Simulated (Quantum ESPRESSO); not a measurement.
Cs2NaScBr6, space group Fm-3m (No. 225):

```yaml
crystal:
  lattice:
    - [0.00000, 5.63750, 5.63750]
    - [5.63750, 0.00000, 5.63750]
    - [5.63750, 5.63750, 0.00000]
  atoms:
    - { symbol: Cs, position: [0.75000, 0.75000, 0.75000] }
    - { symbol: Cs, position: [0.25000, 0.25000, 0.25000] }
    - { symbol: Na, position: [0.50000, 0.50000, 0.50000] }
    - { symbol: Sc, position: [0.00000, 0.00000, 0.00000] }
    - { symbol: Br, position: [0.76317, 0.23683, 0.23683] }
    - { symbol: Br, position: [0.23683, 0.76317, 0.76317] }
    - { symbol: Br, position: [0.23683, 0.76317, 0.23683] }
    - { symbol: Br, position: [0.76317, 0.23683, 0.76317] }
    - { symbol: Br, position: [0.23683, 0.23683, 0.76317] }
    - { symbol: Br, position: [0.76317, 0.76317, 0.23683] }
```
The geometry is a computed Materials Project entry, not a measured one. It is Cs2NaScBr6 in Fm-3m; whether this form has been observed was not checked. Stability against distortions was not tested. The run has no spin polarisation.

| site | Wyckoff letter | site symmetry |
|---|---|---|
| Cs | c | -43m |
| Na | b | m-3m |
| Sc | a | m-3m |
| Br | e | 4mm |

Cores are frozen. Against all-electron runs on small test molecules, this scheme's |Vzz| missed by −5 % on Br.

Question: Where does symmetry force the field gradient to vanish or to be axial, and what does a PBE PAW density (pw.x of a modified build of Quantum ESPRESSO, JTH datasets) with the all-electron reconstruction of Petrilli and co-workers give?

Answer: 
```csv
site,by symmetry,Vzz (a.u.),η_Q
Cs,vanishes (cubic site),0,–
Na,vanishes (cubic site),0,–
Sc,vanishes (cubic site),0,–
Br,"axial, η = 0 (an axis of order 3 or more)",1.433,0.00
```
